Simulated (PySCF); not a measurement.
C3H11ClSi2, SMILES C[Si@@](CC)(Cl)[SiH3]. Atoms are numbered in the order given.

```xyz
17

C     -2.0743    -1.1407     1.5239
C     -0.5636    -0.8926     1.4812
Si    -0.0022     0.2452     0.0887
C     -0.8567     1.9122     0.1636
Si     2.3341     0.4476     0.0104
Cl    -0.5584    -0.6654    -1.7253
H     -2.6354    -0.2081     1.6972
H     -2.3454    -1.8407     2.3304
H     -2.4313    -1.5701     0.5744
H     -0.2109    -0.4483     2.4317
H     -0.0175    -1.8474     1.3752
H     -0.5411     2.5578    -0.6706
H     -0.6182     2.4285     1.1085
H     -1.9504     1.7909     0.1025
H      2.9649    -0.9013    -0.1250
H      2.7423     1.2903    -1.1554
H      2.8561     1.0886     1.2603
```

The structure is a stationary point at r2SCAN-D4/def2-SVP. The structure was generated by enumeration; whether it is a known compound was not checked. Other conformers were not sampled.

Computed with TDA-M06-2X/def2-SVPD (PySCF).

Vertical excitations. 

Question: Estimate the UV-visible absorptions. (The exact figures need the calculation; the answer reports its results.)

Answer: 
```tsv
state	energy (eV)	λ (nm)	f	main pairs
S1	6.59	188	0.035	HOMO→LUMO+1 89 %
S2	7.02	177	0.051	HOMO→LUMO+2 60 %, HOMO→LUMO 24 %
S3	7.22	172	0.021	HOMO→LUMO 65 %, HOMO→LUMO+2 25 %
S4	7.29	170	0.003	HOMO−1→LUMO+1 86 %
S5	7.77	160	0.536	HOMO→LUMO+3 72 %
S6	7.86	158	0.058	HOMO−1→LUMO 69 %, HOMO→LUMO+4 13 %
T1	5.96	208	0	HOMO→LUMO+1 86 %
T2	6.37	195	0	HOMO→LUMO+2 69 %
```
Triplets are in the Tamm–Dancoff approximation.
